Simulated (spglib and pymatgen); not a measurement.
# SrCd₁₁: a form to analyse

Space group I4₁/amd, origin choice 1 (No. 141); a = b = 12.013 Å, c = 7.705 Å, α = β = γ = 90.00°

```
atom  site  symmetry       x       y       z
----  ----  --------  ------  ------  ------
Sr      4b      -4m2  0.0000  0.0000  0.5000
Cd     32i         1  0.2044  0.1207  0.2001
Cd      8c     .2/m.  0.0000  0.2500  0.1250
Cd      4a      -4m2  0.0000  0.0000  0.0000
```

Problem. List the strongest reflections for Mo Kα radiation (λ = 0.71073 Å).

Solution. Simulated powder pattern, Mo Kα, λ = 0.71073 Å (kinematic, ideal powder, no thermal factors, no anomalous dispersion; the 30 strongest lines at most, above 1 %, up to 2θ = 45°):

| 2θ (°) | d (Å) | I/Imax (%) | hkl |
|---|---|---|---|
| 6.28 | 6.486 | 12 | (101) |
| 6.78 | 6.007 | 13 | (200) |
| 13.35 | 3.058 | 22 | (321) |
| 15.10 | 2.705 | 71 | (312) |
| 15.20 | 2.686 | 55 | (420) |
| 16.27 | 2.512 | 26 | (103) |
| 17.26 | 2.369 | 16 | (402) |
| 17.64 | 2.317 | 35 | (213) |
| 17.83 | 2.294 | 100 | (501)+(431) |
| 18.56 | 2.204 | 36 | (422) |
| 19.09 | 2.143 | 7.7 | (521) |
| 21.26 | 1.927 | 6.6 | (413)+(004) |
| 23.37 | 1.754 | 10 | (224)+(503) |
| 26.24 | 1.565 | 7.5 | (424)+(613) |
| 26.43 | 1.555 | 30 | (552)+(712) |
| 27.57 | 1.491 | 9.5 | (514) |
| 28.12 | 1.463 | 17 | (741)+(811) |
| 28.61 | 1.438 | 7.6 | (305) |
| 29.26 | 1.407 | 14 | (534) |
| 29.66 | 1.388 | 6.3 | (723)+(604) |
| 30.47 | 1.353 | 8.4 | (624) |
| 30.68 | 1.343 | 17 | (840) |
| 32.86 | 1.256 | 5.5 | (851) |
| 32.88 | 1.256 | 6.1 | (206) |
| 33.86 | 1.220 | 5.6 | (734) |
| 34.36 | 1.203 | 9.1 | (932) |
| 34.41 | 1.201 | 5.5 | (10 0 0)+(860) |
| 34.72 | 1.191 | 7.3 | (545) |
| 35.61 | 1.162 | 5.4 | (923)+(763) |
| 36.30 | 1.141 | 5.8 | (853)+(664) |

Structure: Materials Project mp-569954, relaxed with DFT. Analysis: spglib and pymatgen, 0.01 Å.
